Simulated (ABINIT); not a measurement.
ABINIT run on Cl (Cmce, 4 atoms in the cell): relaxation of cell and atoms.

Level of theory: PBEsol, norm-conserving pseudopotentials (PseudoDojo nc-sr-04 PBEsol standard) (plane waves; ABINIT).

Input:

```
# Cl, PseudoDojo nc-sr-04 PBEsol standard
pp_dirpath "./"
pseudos "Cl.upf"
acell 3*1.0
rprim
         4.2456854787   -5.9136333454    0.0000000000
         4.2456854787    5.9136333454    0.0000000000
         0.0000000000    0.0000000000   15.6559652028
natom 4
ntypat 1
znucl 17
typat 1 1 1 1
xred
         0.8770000000    0.8770000000    0.8970000000
         0.6230000000    0.6230000000    0.3970000000
         0.3770000000    0.3770000000    0.6030000000
         0.1230000000    0.1230000000    0.1030000000
ecut 789 eV
occopt 3
tsmear 0.01 eV
nband 19
kptopt 1
ngkpt 3 3 1
nshiftk 1
shiftk 0 0 0
nstep 50
tolvrs 1.0e-12
ionmov 22
ntime 40
tolmxf 2.0e-04
optcell 2
dilatmx 1.08
ecutsm 0.5
prtwf 0
prtden 0
prtvol 1
```

Output, abridged:

```
 -4.98000906341670E-04 -0.00000000000000E+00  1.58043530161457E-05
  4.98000906341670E-04 -0.00000000000000E+00 -1.58043530161457E-05
 -4.98000906341670E-04 -0.00000000000000E+00 -1.58043530161457E-05
 Gradient of E wrt nuclear positions in reduced coordinates (gred)
 -1.71319841025132E-03 -1.71319841025132E-03 -2.32933700143829E-04
   [... lines left out ...]
 Real space primitive translations (rprimd) [bohr]
  3.44015118935531E+00 -6.53741111278545E+00  0.00000000000000E+00
  3.44015118935531E+00  6.53741111278545E+00  0.00000000000000E+00
  0.00000000000000E+00  0.00000000000000E+00  1.47385786628446E+01
 Unitary Cell Volume (ucvol) [Bohr^3]=  6.62931912645800E+02
 Angles (23,13,12)= [degrees]
  9.00000000000000E+01  9.00000000000000E+01  1.24491038221762E+02
 Lengths [Bohr]
  7.38731238429738E+00  7.38731238429738E+00  1.47385786628446E+01
 Stress tensor in cartesian coordinates (strten) [Ha/bohr^3]
 -3.72278405393533E-06  0.00000000000000E+00  0.00000000000000E+00
  0.00000000000000E+00 -8.25758712052344E-06  0.00000000000000E+00
  0.00000000000000E+00  0.00000000000000E+00  2.09126811039247E-07
 Total energy (etotal) [Ha]= -6.54423188117681E+01

 Difference of energy with previous step (new-old):
           Absolute (Ha)=-4.77751E-05
           Relative     =-7.30034E-07
 fconv : at Broyd/MD step  19, gradients have not converged yet.
  max grad (force/stress) = 8.2576E-04 > tolmxf= 2.0000E-04 ha/bohr (free atoms)

--- !WARNING
src_file: m_precpred_1geo.F90
src_line: 219
message: |
    The new primitive vectors rprimd (an evolving quantity)
    are too large with respect to the old rprimd and the accompanying dilatmx:     1.080000E+00
    This large change of unit cell parameters is not allowed by the present value of dilatmx.
    An adequate value would have been dilatmx_new=     1.107969E+00
    Calculation continues with limited jump, by rescaling the projected move by the factor:     6.668586E-01.
...

--- !DilatmxError
src_file: m_precpred_1geo.F90
src_line: 247
mpi_rank: 0
message: |
    Dilatmx has been exceeded too many times (4)
    See the description of dilatmx and chkdilatmx input variables.
    Action: either first do a calculation with chkdilatmx=0, or
    restart your calculation with a larger dilatmx, or larger lattice vectors.
    Warning: With chkdilatmx = 0 the final computation of lattice parameters might be inaccurate.
...

 abinit_abort: decision taken to exit. Check above messages for more info
Abort(13) on node 0 (rank 0 in comm 0): application called MPI_Abort(MPI_COMM_WORLD, 13) - process 0
```

The program stopped with an error. 

The starting cell has typed, rounded lattice constants, without a prior relaxation at this level. Its lattice was rescaled by up to half a per cent.

Cost on one core of a shared machine: roughly 9 min.
